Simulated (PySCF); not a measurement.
Gas-phase reaction: Ge2H6 ⇌ 2 GeH2 + 2 H

Energies from PySCF, thermal terms from the rigid-rotor harmonic-oscillator model, ideal gas at 1 bar. † marks an energy on the PBE0/def2-TZVP geometry and frequencies; other levels use their own. CCSD(T) freezes the core. 6-31G* has spherical d functions here. Open shells (unrestricted): H (multiplicity 2); the rest are closed-shell singlets. B3LYP is the form with VWN-RPA correlation. Ge: all electrons, no relativistic terms. GeH2: computed as isolated molecules; such fragments, hydroxides, amides, oligomers or adducts are transient or little studied in the gas. CCSD(T) isn't extrapolated to the basis-set limit; its ΔH°(298 K) is 767.6 kJ in def2-SVP and 804.7 kJ in def2-TZVPP. The harmonic model lacks anharmonicity and excited electronic states, which grow with temperature; levels with a mode under 35 cm⁻¹ are left out. Internal rotation in Ge2H6 is treated as a harmonic vibration of one conformer, which makes the entropy rough.

ΔH° and ΔS° at 298 K: B3LYP/def2-TZVP† 760 kJ, 370 J/K; CCSD(T)/def2-TZVPP† 805 kJ, 370 J/K; HF/6-31G* 647 kJ, 373 J/K; HF/def2-TZVP† 652 kJ, 370 J/K.

### Question
With the heat capacities included, give log10 K (1 bar) at 500, 800, 1400, 1600, 2000 K from B3LYP/def2-TZVP†, CCSD(T)/def2-TZVPP†, HF/6-31G*, HF/def2-TZVP†.

### Answer
```json
[
 {"T (K)": "500", "B3LYP/def2-TZVP†": "-59.9", "CCSD(T)/def2-TZVPP†": "-64.6", "HF/6-31G*": "-47.9", "HF/def2-TZVP†": "-48.7"},
 {"T (K)": "800", "B3LYP/def2-TZVP†": "-30.0", "CCSD(T)/def2-TZVPP†": "-32.9", "HF/6-31G*": "-22.4", "HF/def2-TZVP†": "-23.0"},
 {"T (K)": "1400", "B3LYP/def2-TZVP†": "-8.7", "CCSD(T)/def2-TZVPP†": "-10.4", "HF/6-31G*": "-4.2", "HF/def2-TZVP†": "-4.7"},
 {"T (K)": "1600", "B3LYP/def2-TZVP†": "-5.2", "CCSD(T)/def2-TZVPP†": "-6.6", "HF/6-31G*": "-1.2", "HF/def2-TZVP†": "-1.7"},
 {"T (K)": "2000", "B3LYP/def2-TZVP†": "-0.3", "CCSD(T)/def2-TZVPP†": "-1.4", "HF/6-31G*": "3.0", "HF/def2-TZVP†": "2.5"}
]
```
